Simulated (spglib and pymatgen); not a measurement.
Space group C2/m (No. 12); a = 6.653 Å, b = 11.534 Å, c = 6.922 Å, α = 90.00°, β = 108.91°, γ = 90.00°

```csv
atom,site,symmetry,x,y,z
Na,4h,2,0.5000,0.1585,0.5000
Na,2b,2/m,0.0000,0.5000,0.0000
Na,2c,2/m,0.5000,0.5000,0.5000
Zr,4g,2,0.0000,0.1682,0.0000
S,4i,m,0.2146,0.0000,0.2228
S,8j,1,0.2555,0.3196,0.2230
```

Expand the sites to the full conventional cell.

24 atoms, in fractional coordinates:

```csv
atom,x,y,z
Na,0.0000,0.3415,0.5000
Na,0.0000,0.6585,0.5000
Na,0.5000,0.1585,0.5000
Na,0.5000,0.8415,0.5000
Na,0.0000,0.5000,0.0000
Na,0.5000,0.0000,0.0000
Na,0.0000,0.0000,0.5000
Na,0.5000,0.5000,0.5000
Zr,0.0000,0.1682,0.0000
Zr,0.0000,0.8318,0.0000
Zr,0.5000,0.3318,0.0000
Zr,0.5000,0.6682,0.0000
S,0.2146,0.0000,0.2228
S,0.2854,0.5000,0.7772
S,0.7146,0.5000,0.2228
S,0.7854,0.0000,0.7772
S,0.2445,0.1804,0.7770
S,0.2445,0.8196,0.7770
S,0.2555,0.3196,0.2230
S,0.2555,0.6804,0.2230
S,0.7445,0.3196,0.7770
S,0.7445,0.6804,0.7770
S,0.7555,0.1804,0.2230
S,0.7555,0.8196,0.2230
```

Structure: Materials Project mp-1210267, relaxed with DFT. Worked out with spglib and pymatgen to 0.01 Å.
